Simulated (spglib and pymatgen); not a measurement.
# Ti4P3 structure problem

Space group I-43d (No. 220); a = b = c = 7.4155 Å, α = β = γ = 90.00°

```
atom  site  symmetry       x       y       z
----  ----  --------  ------  ------  ------
Ti     16c       .3.  0.0685  0.0685  0.0685
P      12a      -4..  0.0000  0.2500  0.3750
```

Question: Compute the powder pattern for neutron radiation (λ = 1.5401 Å).

Answer: Simulated powder pattern, neutron, λ = 1.5401 Å (kinematic, ideal powder, no thermal factors, coherent scattering alone; the 30 strongest lines at most, above 1 %, up to 2θ = 90°):

| 2θ (°) | I/Imax (%) | hkl |
|---|---|---|
| 29.47 | 100 | (211) |
| 34.16 | 23 | (220) |
| 45.73 | 5.9 | (321) |
| 49.09 | 2.6 | (400) |
| 55.34 | 18 | (420) |
| 58.30 | 15 | (332) |
| 61.16 | 14 | (422) |
| 63.94 | 57 | (431)+(510) |
| 69.33 | 16 | (521) |
| 71.95 | 1.7 | (440) |
| 79.60 | 21 | (532)+(611) |
| 84.60 | 16 | (541) |
| 89.55 | 15 | (631) |

Structure: Materials Project mp-567920, relaxed with DFT. Analysis: spglib and pymatgen, 0.01 Å.
